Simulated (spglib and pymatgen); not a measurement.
Film: CdAsPd5, P4/mmm (No. 123), a = b = 4.0084 Å, c = 7.0635 Å, α = β = γ = 90.00°.

Substrate: MgO, Fm-3m (No. 225), a = b = c = 4.1940 Å, α = β = γ = 90.00°; face (110).

Question: Find a small coincidence cell for low-index faces of CdAsPd5 on MgO (110), and its misfit.

Answer: One answer among several that fit: lattice matching after Zur and McGill, cells up to 250 Å², about 3 % in length and 1 % in angle, strain as put on the film; geometry alone, chemistry at the interface ignored.

```
film face  film meshes  substrate meshes  area (Å²)  side 1 (Å)  side 2 (Å)  angle (°)  strain 1 (%)  strain 2 (%)
---------  -----------  ----------------  ---------  ----------  ----------  ---------  ------------  ------------
(001)             none                 –          –           –           –          –             –             –
(100)                5                12      149.3        7.26       20.55       90.0          +2.8          +2.5
(110)             none                 –          –           –           –          –             –             –
(101)             none                 –          –           –           –          –             –             –
```

MgO: Coordinates from mp-1265 of the Materials Project (computed, not measured).

The structure is the DFT-relaxed one (GGA, GGA+U or r2SCAN) of Materials Project entry mp-1025294. Analysis: spglib and pymatgen, 0.01 Å.
